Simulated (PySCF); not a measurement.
Gas-phase reaction: 3 Sn(OH)₂ + 2 NH₃ → 3 SnH₄ + 2 NO + 4 O

Method: PySCF energies (xtb for GFN2) plus ideal-gas RRHO corrections (1 bar). † marks an energy on the PBE0/def2-TZVP geometry and frequencies; other levels use their own. CCSD(T) freezes the core. Open shells (unrestricted): NO (multiplicity 2, electronic degeneracy 4), O (multiplicity 3, electronic degeneracy 9); the rest are closed-shell singlets. GFN2 has no spin-polarisation term. Spin-orbit splitting is ignored; it lowers the true energy and changes the entropy of NO, O. Sn: scalar-relativistic def2 core potential, no spin-orbit coupling. Sn(OH)₂: computed as isolated molecules; such fragments, hydroxides, amides, oligomers or adducts are transient or little studied in the gas. CCSD(T) isn't extrapolated to the basis-set limit; its ΔH°(298 K) is 2428.2 kJ in def2-SVP and 2730.9 kJ in def2-TZVPP. The harmonic model lacks anharmonicity and excited electronic states, which grow with temperature; levels with a mode under 35 cm⁻¹ are left out. Internal rotation in Sn(OH)₂ is treated as a harmonic vibration of one conformer, which makes the entropy rough.

ΔH° and ΔS° at 298 K: BLYP/def2-TZVP† 2885 kJ, 485 J/K; CCSD(T)/def2-SVP† 2428 kJ, 485 J/K; GFN2-xTB 4555 kJ, 450 J/K.

Question: With the heat capacities included, give log10 K (1 bar) at 500, 800, 1200, 2000, 2500 K from BLYP/def2-TZVP†, CCSD(T)/def2-SVP†, GFN2-xTB.

Answer: 
```csv
T (K),BLYP/def2-TZVP†,CCSD(T)/def2-SVP†,GFN2-xTB
500,-276.0,-228.3,-452.4
800,-162.8,-133.0,-273.9
1200,-99.7,-79.8,-174.5
2000,-48.8,-36.9,-94.7
2500,-33.5,-24.0,-70.7
```
